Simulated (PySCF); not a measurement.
Calculation: PBE-D3(BJ)/def2-TZVP // PBE0-D3(BJ)/def2-TZVP (PySCF). All species are isolated molecules in the gas phase. One relaxed conformer stands for a flexible species; it need not be the lowest. 

Reference species (SMILES): `B[SiH]=[SiH2]` (neutral, multiplicity 1).

| Property | Value |
|---|---|
| HOMO–LUMO gap | 1.98 eV |
| LUMO | -3.65 eV |

Changed species: `[SiH2]1B[SiH2]1`.

What does the change do to the HOMO–LUMO gap and LUMO?

the HOMO–LUMO gap rises by 1.46 eV, to 3.44 eV; the LUMO rises by 1.19 eV, to -2.46 eV.
